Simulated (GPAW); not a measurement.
# A C8 chain between two Sn chains: relaxation, then transmission at several levels

How well does a C8 chain between two Sn chains conduct once its atoms have relaxed, and how much do cheaper levels lose?

Calculated with GPAW 26.7.0; GPAW LCAO, PAW setups; relaxation of the junction within the symmetry of its start, lead ends held, in the first sound run; inputs show where later runs differ.

## (1) The structure

The cell holds 20 atoms: 12 Sn and 8 C. Cell: a = 9.000 Å, b = 9.000 Å, c = 43.114 Å, α = 90.0°, β = 90.0°, γ = 90.0°. Regions: left lead, 6 atoms (6 Sn); channel, 8 atoms (8 C); right lead, 6 atoms (6 Sn). Vacuum lies along a and b. The structure is stacked along c, and the current runs across the ab planes.

## (2) Relaxation

Transmission follows bond lengths closely, so the atoms between the held lead ends are relaxed first, within whatever symmetry the start has.

Input file run.py:

```python
import json
from ase import Atoms
from ase.constraints import FixAtoms
from ase.optimize import BFGS
from gpaw import GPAW, FermiDirac

device = Atoms(
    ['Sn', 'Sn', 'Sn', 'Sn', 'Sn', 'Sn', 'C', 'C', 'C', 'C', 'C', 'C', 'C', 'C', 'Sn', 'Sn', 'Sn', 'Sn', 'Sn', 'Sn'],
    positions=[
        [4.50000, 4.50000, 1.37500],
        [4.50000, 4.50000, 4.12500],
        [4.50000, 4.50000, 6.87500],
        [4.50000, 4.50000, 9.62500],
        [4.50000, 4.50000, 12.37500],
        [4.50000, 4.50000, 15.12500],
        [4.50000, 4.50000, 17.08690],
        [4.50000, 4.50000, 18.31690],
        [4.50000, 4.50000, 19.65690],
        [4.50000, 4.50000, 20.88690],
        [4.50000, 4.50000, 22.22690],
        [4.50000, 4.50000, 23.45690],
        [4.50000, 4.50000, 24.79690],
        [4.50000, 4.50000, 26.02690],
        [4.50000, 4.50000, 27.98880],
        [4.50000, 4.50000, 30.73880],
        [4.50000, 4.50000, 33.48880],
        [4.50000, 4.50000, 36.23880],
        [4.50000, 4.50000, 38.98880],
        [4.50000, 4.50000, 41.73880]],
    cell=[[9.0, 0.0, 0.0], [0.0, 9.0, 0.0], [0.0, 0.0, 43.1138]],
    pbc=True)

device.set_constraint(FixAtoms([0, 1, 2, 3, 4, 15, 16, 17, 18, 19]))
device.calc = GPAW(mode='lcao', basis='dzp', xc='PBE', h=0.18,
                   kpts={'size': (1, 1, 2), 'gamma': True},
                   symmetry={'tolerance': 1e-3, 'extra_ids': [1, 1, 1, 1, 1, 0, 0, 0, 0, 0, 0, 0, 0, 0, 0, 1, 1, 1, 1, 1]},
                   occupations=FermiDirac(0.1), maxiter=250,
                   mixer=dict(beta=0.1, nmaxold=8, weight=100.0),
                   convergence=dict(density=0.0001), txt='relax.txt')
path = []
opt = BFGS(device, maxstep=0.15)
opt.attach(lambda: path.append((device.get_potential_energy(), device.positions.tolist(), device.get_forces().tolist())))
relaxed = bool(opt.run(fmax=0.05, steps=50))
json.dump(dict(relaxed=relaxed, path=path, positions=device.positions.tolist(), moments=device.get_magnetic_moments().tolist(),
               forces=device.get_forces(apply_constraint=False).tolist()), open('result.json', 'w'))
```

Started as:

```bash
$ OMP_NUM_THREADS=1 OPENBLAS_NUM_THREADS=1 python run.py
```

Log:

```text
Step          Energy          fmax
BFGS:    0      -88.192041        3.254081
BFGS:    1      -88.021254        5.008832
BFGS:    2      -88.400894        0.715016
BFGS:    3      -88.408463        0.797937
BFGS:    4      -88.422923        0.349699
BFGS:    5      -88.428338        0.231672
BFGS:    6      -88.431758        0.242919
BFGS:    7      -88.433535        0.116082
BFGS:    8      -88.434225        0.097278
BFGS:    9      -88.418436        0.550503
BFGS:   10      -88.434249        0.048405
```

The job ended after 9.2 min (1 thread of Arm Neoverse V1, shared host; peak memory 1.8 GiB).

Relaxation path:

```tsv
step	energy less that of the first step (eV)	largest force (eV/Å)
1	0.0000	3.2541
2	0.1665	5.0088
3	-0.2116	0.7150
4	-0.2194	0.7979
5	-0.2341	0.3497
6	-0.2396	0.2317
7	-0.2431	0.2429
8	-0.2447	0.1161
9	-0.2453	0.0973
10	-0.2290	0.5505
11	-0.2453	0.0484
```

The atoms that moved most (Å):

```tsv
atom	dx	dy	dz	length
Sn6	0.000	0.000	-0.065	0.065
Sn15	0.000	0.000	0.065	0.065
C7	0.000	0.000	-0.025	0.025
C14	0.000	0.000	0.025	0.025
C12	0.000	0.000	0.016	0.016
C9	0.000	0.000	-0.016	0.016
C10	0.000	0.000	0.015	0.015
C11	0.000	0.000	-0.015	0.015
```

Final coordinates:

```cif
data_structure
_symmetry_space_group_name_H-M 'P 1'
_symmetry_Int_Tables_number 1
_cell_length_a 9.0000
_cell_length_b 9.0000
_cell_length_c 43.1138
_cell_angle_alpha 90.000
_cell_angle_beta 90.000
_cell_angle_gamma 90.000
_cell_volume 3492.22
loop_
_atom_site_label
_atom_site_type_symbol
_atom_site_fract_x
_atom_site_fract_y
_atom_site_fract_z
_atom_site_occupancy
Sn1 Sn 0.50000 0.50000 0.03189 1
Sn2 Sn 0.50000 0.50000 0.09568 1
Sn3 Sn 0.50000 0.50000 0.15946 1
Sn4 Sn 0.50000 0.50000 0.22325 1
Sn5 Sn 0.50000 0.50000 0.28703 1
Sn6 Sn 0.50000 0.50000 0.34931 1
C7 C 0.50000 0.50000 0.39573 1
C8 C 0.50000 0.50000 0.42502 1
C9 C 0.50000 0.50000 0.45557 1
C10 C 0.50000 0.50000 0.48480 1
C11 C 0.50000 0.50000 0.51520 1
C12 C 0.50000 0.50000 0.54443 1
C13 C 0.50000 0.50000 0.57498 1
C14 C 0.50000 0.50000 0.60427 1
Sn15 Sn 0.50000 0.50000 0.65069 1
Sn16 Sn 0.50000 0.50000 0.71297 1
Sn17 Sn 0.50000 0.50000 0.77675 1
Sn18 Sn 0.50000 0.50000 0.84054 1
Sn19 Sn 0.50000 0.50000 0.90432 1
Sn20 Sn 0.50000 0.50000 0.96811 1
```

The relaxation lowered the energy of the cell by 0.245 eV (energies extrapolated to zero smearing; the optimiser's log prints free energies). The largest force left on a free atom is 0.048 eV/Å.

## (3) GPAW, dzp

The script solves lead and junction separately, takes H and S in the orbital basis, and joins semi-infinite leads through their self-energies; the dzp basis is the working standard.

This step: GPAW LCAO, PAW setups; Landauer transmission from Green's functions with principal layers (ASE), zero bias (GPAW 26.7.0).

Input file run.py:

```python
import json
import numpy as np
from ase import Atoms
from ase.transport.calculators import TransportCalculator
from gpaw import GPAW, FermiDirac
from gpaw.lcao.tools import get_lcao_hamiltonian
from scipy.linalg import eigh

# The junction with lead layers at both ends, along the third cell vector
device = Atoms(
    ['Sn', 'Sn', 'Sn', 'Sn', 'Sn', 'Sn', 'C', 'C', 'C', 'C', 'C', 'C', 'C', 'C', 'Sn', 'Sn', 'Sn', 'Sn', 'Sn', 'Sn'],
    positions=[
        [4.50000, 4.50000, 1.37500],
        [4.50000, 4.50000, 4.12500],
        [4.50000, 4.50000, 6.87500],
        [4.50000, 4.50000, 9.62500],
        [4.50000, 4.50000, 12.37500],
        [4.50000, 4.50000, 15.06016],
        [4.50000, 4.50000, 17.06157],
        [4.50000, 4.50000, 18.32410],
        [4.50000, 4.50000, 19.64126],
        [4.50000, 4.50000, 20.90143],
        [4.50000, 4.50000, 22.21237],
        [4.50000, 4.50000, 23.47254],
        [4.50000, 4.50000, 24.78970],
        [4.50000, 4.50000, 26.05223],
        [4.50000, 4.50000, 28.05364],
        [4.50000, 4.50000, 30.73880],
        [4.50000, 4.50000, 33.48880],
        [4.50000, 4.50000, 36.23880],
        [4.50000, 4.50000, 38.98880],
        [4.50000, 4.50000, 41.73880]],
    cell=[[9.0, 0.0, 0.0], [0.0, 9.0, 0.0], [0.0, 0.0, 43.1138]],
    pbc=True)

# One principal layer of the lead: the first 3 atoms of the device
lead = Atoms(
    ['Sn', 'Sn', 'Sn'],
    positions=[
        [4.50000, 4.50000, 1.37500],
        [4.50000, 4.50000, 4.12500],
        [4.50000, 4.50000, 6.87500]],
    cell=[[9.0, 0.0, 0.0], [0.0, 9.0, 0.0], [0.0, 0.0, 8.25]],
    pbc=True)

settings = dict(mode='lcao', basis='dzp', xc='PBE', h=0.2,
                occupations=FermiDirac(0.1), maxiter=250,
                mixer=dict(beta=0.1, nmaxold=8, weight=100.0),
                convergence=dict(density=0.0001))
energies = np.arange(-2, 2 + 1e-9, 0.025)
eta = 0.0001
n1, n2 = 1, 1
# k and -k transmit alike, so half of the mesh across the current serves
mesh = [(i, j) for i in range(n1) for j in range(n2) if (i, j) <= (-i % n1, -j % n2)]
weights = np.array([1 if (i, j) == (-i % n1, -j % n2) else 2 for i, j in mesh]) / (n1 * n2)

# [... helper functions left out ...]
fermi_lead = ground_state(lead, (1, 1, 14), 'lead.txt')
fermi_device = ground_state(device, (1, 1, 2), 'device.txt')
# [... loop over the mesh left out, but for ...]
        # Shift the lead onto the potential of the device's first layer
        shift = ((H[:, 0, 0] - H0[:, 0, 0]) / S0[0, 0]).real.mean()
# [...]
kT = 8.617333e-5 * 300
bias = [0.1, 0.2, 0.5, 1.0, 1.5, 2.0]
# [... integrals and printing left out ...]
```

Log:

```text
basis functions: device 380, principal layer 69
Fermi level: lead -2.9469 eV, device -3.1750 eV; lead shifted by 0.0168 eV
largest coupling past the next layer 3.84e-07 eV, largest misfit of the first layer 0.079 eV
  E-E_F (eV)   T (one spin)  [channel counts left out]
    -2.000    4.9356e-07
    -1.975    4.9166e-07
    -1.950    4.8968e-07
    -1.925    4.8766e-07
    -1.900    4.8561e-07
    -1.875    4.8355e-07
    -1.850    4.8148e-07
    -1.825    4.7943e-07
    -1.800    4.7739e-07
    -1.775    4.7539e-07
    -1.750    4.7343e-07
    -1.725    4.7151e-07
    -1.700    4.6965e-07
    -1.675    4.6784e-07
    -1.650    4.6609e-07
    -1.625    4.6441e-07
[...]
1.825    1.9437e+00
     1.850    1.9419e+00
     1.875    1.9403e+00
     1.900    1.9391e+00
     1.925    1.9382e+00
     1.950    1.9376e+00
     1.975    1.9372e+00
     2.000    1.9369e+00
conductance at 300 K: 1.4287 G0 a cell; thermopower -1.602 uV/K
current from the zero-bias T(E) at 0.1 V: 11.056 uA
current from the zero-bias T(E) at 0.2 V: 22.032 uA
current from the zero-bias T(E) at 0.5 V: 53.771 uA
current from the zero-bias T(E) at 1.0 V: 101.02 uA
current from the zero-bias T(E) at 1.5 V: 141.69 uA
current from the zero-bias T(E) at 2.0 V: 176.16 uA
```

Wall time 92 s (1 thread); peak memory 1.3 GiB.

Numbers from this step:

| Item | Value |
| --- | --- |
| conductance | 1.429 G₀ |
| thermopower | -1.602 μV/K |
| largest coupling past the next principal layer | 3.84e-7 eV |
| largest misfit of the first principal layer | 0.07894 eV |
| shift that aligns the lead | 0.01677 eV |
| basis functions of the junction | 380 |
| basis functions of a principal layer | 69 |
| transmission at the Fermi level (one spin) | 1.434 |

One spin. The transmission, zone mean by energy, zero at the Fermi level:

```tsv
energy (eV)	transmission, zone mean
-2.000	4.9e-7
-1.800	4.8e-7
-1.600	4.6e-7
-1.400	4.5e-7
-1.200	4.5e-7
-1.000	4.5e-7
-0.800	5.0e-7
-0.600	0.641
-0.400	0.945
-0.200	1.27
0.000	1.43
0.200	1.44
0.400	1.45
0.600	1.54
0.800	1.69
1.000	1.85
1.200	1.96
1.375	2.00
1.400	2.00
1.600	1.97
1.800	1.95
2.000	1.94
```

Not self-consistent under bias; the bias window is split evenly. The current through one cell, from the zero-bias transmission by bias:

```tsv
bias (V)	current through one cell, from the zero-bias transmission (μA)
0.100	11.1
0.200	22.0
0.500	53.8
1.000	101
1.500	142
2.000	176
```

The transmission of the three most open eigenchannels by energy, zero at the Fermi level:

```tsv
energy (eV)	channel 1	channel 2	channel 3
-0.900	4.5e-7	0	0
-0.800	4.5e-7	2.3e-8	2.3e-8
-0.700	0.183	0.183	4.5e-7
-0.600	0.320	0.320	4.5e-7
-0.500	0.398	0.398	4.6e-7
-0.400	0.472	0.472	4.6e-7
-0.300	0.556	0.556	4.6e-7
-0.200	0.635	0.635	4.6e-7
-0.100	0.690	0.690	4.6e-7
0.000	0.717	0.717	4.6e-7
0.100	0.722	0.722	4.6e-7
0.200	0.718	0.718	4.6e-7
0.300	0.717	0.717	4.6e-7
0.400	0.723	0.723	4.6e-7
0.500	0.741	0.741	4.6e-7
0.600	0.770	0.770	4.5e-7
0.700	0.806	0.806	4.5e-7
0.800	0.846	0.846	4.5e-7
0.900	0.887	0.887	4.5e-7
1.000	0.926	0.926	4.5e-7
1.100	0.959	0.959	4.5e-7
1.200	0.982	0.982	4.6e-7
1.300	0.995	0.995	4.6e-7
1.400	0.998	0.998	4.6e-7
1.500	0.994	0.994	4.6e-7
1.600	0.987	0.987	4.7e-7
1.700	0.979	0.979	4.8e-7
1.800	0.973	0.973	4.9e-7
1.900	0.970	0.970	5.0e-7
2.000	0.968	0.968	5.1e-7
```

Couplings past the next layer reach 3.8e-7 eV, small enough to drop; the matrix elements of the cell's first layer differ from the bulk lead's by up to 0.079 eV. That layer keeps its own values in the calculation, and only beyond it is the lead taken as perfect. The Fermi levels of lead and junction count from different zeros of potential, one for each periodic cell; with both set to zero, the small remaining shift is what aligns them. By hand: G = 1.429 × 77.48 μS = 111 μS, a resistance of 9.03 kΩ; at 0.1 V a linear junction would pass 11.1 μA, and the integral over the bias window gives 11.1 μA. Mott's formula, S = -(π²/3)(k_B²T/e) d ln T/dE, has the prefactor 7.33 μV/K·eV at 300 K; T = 1.425 at -0.025 eV and 1.439 at 0.025 eV give a slope of 0.195 per eV and S = -1.43 μV/K, beside -1.60 μV/K from the thermal integral, which interpolates the same grid.

## (4) GPAW, szp: basis = "szp(dzp)"

One radial function a shell plus polarisation makes the matrices smaller; the question is what that costs.

run.py, as its differences from that of step 3:

```diff
@@ -45,3 +45,3 @@
 
-settings = dict(mode='lcao', basis='dzp', xc='PBE', h=0.2,
+settings = dict(mode='lcao', basis='szp(dzp)', xc='PBE', h=0.2,
                 occupations=FermiDirac(0.1), maxiter=250,
```

Log:

```text
basis functions: device 240, principal layer 42
Fermi level: lead -3.2113 eV, device -3.7971 eV; lead shifted by 0.0044 eV
largest coupling past the next layer 3.63e-07 eV, largest misfit of the first layer 0.056 eV
  E-E_F (eV)   T (one spin)  channels
    -2.000    1.3089e-10    1.0000
    -1.975    1.5223e-10    1.0000
    -1.950    1.7545e-10    1.0000
    -1.925    2.0062e-10    1.0000
    -1.900    2.2779e-10    1.0000
    -1.875    2.5700e-10    1.0000
    -1.850    2.8833e-10    1.0000
    -1.825    3.2183e-10    1.0000
    -1.800    3.5756e-10    1.0000
    -1.775    3.9558e-10    1.0000
    -1.750    4.3596e-10    1.0000
    -1.725    4.7876e-10    1.0000
    -1.700    5.2407e-10    1.0000
    -1.675    5.7194e-10    1.0000
    -1.650    6.2245e-10    1.0000
    -1.625    6.7568e-10    1.0000
[...]
1.825    1.8031e+00    3.0000
     1.850    1.8033e+00    3.0000
     1.875    1.8041e+00    3.0000
     1.900    1.8056e+00    3.0000
     1.925    1.8075e+00    3.0000
     1.950    1.8100e+00    3.0000
     1.975    1.8128e+00    3.0000
     2.000    1.8159e+00    3.0000
conductance at 300 K: 1.4195 G0 a cell; thermopower -3.249 uV/K
current from the zero-bias T(E) at 0.1 V: 10.985 uA
current from the zero-bias T(E) at 0.2 V: 21.887 uA
current from the zero-bias T(E) at 0.5 V: 53.354 uA
current from the zero-bias T(E) at 1.0 V: 99.794 uA
current from the zero-bias T(E) at 1.5 V: 140.16 uA
current from the zero-bias T(E) at 2.0 V: 177.62 uA
```

Elapsed: 63 s, on 1 thread; peak memory 1.3 GiB.

This step gave:

- conductance: 1.420 G₀
- thermopower: -3.249 μV/K
- largest coupling past the next principal layer: 3.63e-7 eV
- largest misfit of the first principal layer: 0.05624 eV
- shift that aligns the lead: 0.004378 eV
- basis functions of the junction: 240
- basis functions of a principal layer: 42
- transmission at the Fermi level (one spin): 1.424
- open channels of the lead at the Fermi level (one spin): 3

One spin. Table of transmission, zone mean by energy, zero at the Fermi level:

energy (eV), transmission, zone mean and a bar:
```
   -2.000       0.00 
   -1.900       0.00 
   -1.800       0.00 
   -1.700       0.00 
   -1.600       0.00 
   -1.500       0.00 
   -1.400       0.00 
   -1.300       0.00 
   -1.200       0.00 
   -1.100       0.00 
   -1.000       0.00 
   -0.900       0.00 
   -0.800       0.00 
   -0.700       0.16 ##
   -0.600       0.42 ######
   -0.500       0.59 #########
   -0.400       0.77 ############
   -0.300       0.98 ###############
   -0.200       1.19 ##################
   -0.100       1.34 ####################
    0.000       1.42 #####################
    0.100       1.47 ######################
    0.200       1.49 ######################
    0.300       1.53 #######################
    0.400       1.57 ########################
    0.500       1.64 #########################
    0.600       1.72 ##########################
    0.700       1.81 ###########################
    0.800       1.88 ############################
    0.900       1.95 #############################
    1.000       1.99 ##############################
    1.100       2.00 ##############################
    1.200       1.98 ##############################
    1.300       1.95 #############################
    1.400       1.91 #############################
    1.500       1.87 ############################
    1.600       1.84 ############################
    1.700       1.81 ###########################
    1.800       1.80 ###########################
    1.900       1.81 ###########################
    2.000       1.82 ###########################
```

Crossings of the lead's bands, unfolded to its shortest repeat. Table of open channels, zone mean by energy, zero at the Fermi level:

energy (eV), open channels, zone mean and a bar from the least value:
```
   -2.000       1.00 
   -1.900       1.00 
   -1.800       1.00 
   -1.700       1.00 
   -1.600       1.00 
   -1.500       1.00 
   -1.400       1.00 
   -1.300       1.00 
   -1.200       1.00 
   -1.100       1.00 
   -1.000       1.00 
   -0.900       1.00 
   -0.800       1.00 
   -0.700       3.00 ##############################
   -0.600       3.00 ##############################
   -0.500       3.00 ##############################
   -0.400       3.00 ##############################
   -0.300       3.00 ##############################
   -0.200       3.00 ##############################
   -0.100       3.00 ##############################
    0.000       3.00 ##############################
    0.100       3.00 ##############################
    0.200       3.00 ##############################
    0.300       3.00 ##############################
    0.400       3.00 ##############################
    0.500       3.00 ##############################
    0.600       3.00 ##############################
    0.700       3.00 ##############################
    0.800       3.00 ##############################
    0.900       3.00 ##############################
    1.000       3.00 ##############################
    1.100       3.00 ##############################
    1.200       3.00 ##############################
    1.300       3.00 ##############################
    1.400       3.00 ##############################
    1.500       3.00 ##############################
    1.600       3.00 ##############################
    1.700       3.00 ##############################
    1.800       3.00 ##############################
    1.900       3.00 ##############################
    2.000       3.00 ##############################
```

Not self-consistent under bias; the bias window is split evenly. The current through one cell, from the zero-bias transmission by bias:

```tsv
bias (V)	current through one cell, from the zero-bias transmission (μA)
0.100	11.0
0.200	21.9
0.500	53.4
1.000	99.8
1.500	140
2.000	178
```

Transmission of the three most open eigenchannels against energy, zero at the Fermi level:

```tsv
energy (eV)	channel 1	channel 2	channel 3
-1.000	3.2e-9	0	0
-0.800	4.6e-9	1.1e-9	1.1e-9
-0.600	0.211	0.211	6.5e-9
-0.400	0.386	0.386	8.9e-9
-0.200	0.595	0.595	1.2e-8
0.000	0.712	0.712	1.6e-8
0.200	0.746	0.746	2.0e-8
0.400	0.787	0.787	2.6e-8
0.600	0.860	0.860	3.2e-8
0.800	0.942	0.942	4.0e-8
1.000	0.993	0.993	5.0e-8
1.200	0.991	0.991	6.3e-8
1.400	0.955	0.955	7.8e-8
1.600	0.918	0.918	9.8e-8
1.800	0.902	0.902	1.2e-7
2.000	0.908	0.908	1.6e-7
```

The conductance, 1.42 G₀, lies 0.6 % below that of the dzp run.

(Part 1 of 2 ends here.)

[Logs are printed without paths, hosts, clocks, repeated set-up lines and the standing remarks that a program may print on its own settings, such as how far it seeks lower states.]

[Hosts, paths, dates, database ids (printed as entryN), source tags and the programs' standing remarks are cut or masked in the printed files.]
